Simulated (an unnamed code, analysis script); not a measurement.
## Collinear and non-collinear states of a zigzag Fe chain, bond 2.202 Å: cost of one run

unnamed code; unnamed-code DFT on spinors from a typed pattern of moment directions; PBE, PAW set soft_1; PAW set soft_1. The cell holds 4 atoms.

input.yaml

```yaml
crystal:
  lattice:
    - [12.0, 0.0, 0.0]
    - [0.0, 12.0, 0.0]
    - [0.0, 0.0, 5.2848]
  atoms:
    - { symbol: Fe, position: [0.4266, 0.5, 0.0], spin: 2.79, spin_axis: [0.0, 0.0, 1.0] }
    - { symbol: Fe, position: [0.4266, 0.5, 0.5], spin: 2.79, spin_axis: [0.0, 0.0, 1.0] }
    - { symbol: Fe, position: [0.5734, 0.5, 0.25], spin: 2.79, spin_axis: [0.0, 0.0, -1.0] }
    - { symbol: Fe, position: [0.5734, 0.5, 0.75], spin: 2.79, spin_axis: [0.0, 0.0, -1.0] }
kpoints:
  mp_grid: { grid: [1, 1, 20] }
hamiltonian:
  xc: pbe
  pseudopotentials: { kind: paw, paw: { folder: soft_1 } }
scf:
  occupations: { method: fermi_dirac, width: 0.05 }
  max_iter: 120
  convergence: { dr2_threshold: 1.0e-08 }
  lower_state_search: "off"
basis:
  ecutwfc: 420.0
magnetization:
  noncollinear: true
```

Command:

```
dft run input.yaml --threads 2 --pin off --max-ram 8192MiB --backend cpu --events-out ev --progress --plain --runs-dir out
```

For reference, a run of the same kind (4 atoms, 20 k-points, 78 bands, 14,833 plane waves and two-component spinors; 52 SCF cycles) took 14 min and 3.4 GiB on the same hardware.

What time and memory should one allow on 2 threads of Arm Neoverse V1, shared host?

A cutoff of 420 eV is a sphere of radius 10.5 Å⁻¹, so a cell of 761 Å³ holds about V·G³/6π² = 14,873 plane waves. Symmetry cuts the 1×1×20 mesh from 20 to 11 points. The run has 11 k-points, 78 bands, 14,833 plane waves and two-component spinors. Taking the work of a cycle as k-points × spins × bands × plane waves, that is 0.55 times the reference, or 7.7 min at the reference's 52 cycles. The run needed 20 SCF cycles, which makes it about 3 min. One copy of the wavefunctions takes 0.38 GiB at 16 bytes a coefficient, against 0.69 GiB in the reference; grids, projectors and work arrays come on top. Measured: about 2.5 min, with a peak of 2.2 GiB. The estimate holds within 25 %.

[Logs and program files are shortened in this print: banners, set-up blocks, solver, clock and traceback lines can be left out without a mark of their own.]

[Logs are printed without paths, hosts, clocks, repeated set-up lines and the standing remarks that a program may print on its own settings, such as how far it seeks lower states.]

[Hosts, paths, dates, database ids (printed as entryN), source tags and the programs' standing remarks are cut or masked in the printed files.]
